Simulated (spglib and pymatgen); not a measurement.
## MnCd4Te5 structure problem

Space group I-4 (No. 82); a = b = 10.2983 Å, c = 6.5132 Å, α = β = γ = 90.00°

```json
[
 {"atom": "Mn", "site": "2c", "symmetry": "-4..", "x": "0.0000", "y": "0.5000", "z": "0.2500"},
 {"atom": "Cd", "site": "8g", "symmetry": "1", "x": "0.2018", "y": "0.1007", "z": "0.2484"},
 {"atom": "Te", "site": "8g", "symmetry": "1", "x": "0.0970", "y": "0.3054", "z": "0.0079"},
 {"atom": "Te", "site": "2b", "symmetry": "-4..", "x": "0.0000", "y": "0.0000", "z": "0.5000"}
]
```

### Question
Compute the powder pattern for Cu Kα1 radiation (λ = 1.54056 Å).

### Answer
Simulated powder pattern, Cu Kα1, λ = 1.54056 Å (kinematic, ideal powder, no thermal factors, no anomalous dispersion; the 30 strongest lines at most, above 1 %, up to 2θ = 90°):

```
2θ (°)  I/Imax (%)          hkl
------  ----------  -----------
23.64          100  (211)+(121)
27.36          1.2  (130)+(310)
39.08           78  (132)+(420)
46.19           48  (501)+(341)
56.47           13  (260)+(004)
62.06           19  (631)+(343)
70.81           25  (552)+(712)
75.83           14  (471)+(181)
83.98          8.0  (264)+(840)
88.80           14  (921)+(761)
```

The structure is the DFT-relaxed one (GGA, GGA+U or r2SCAN) of Materials Project entry mp-1221733. Analysis: spglib and pymatgen, 0.01 Å.
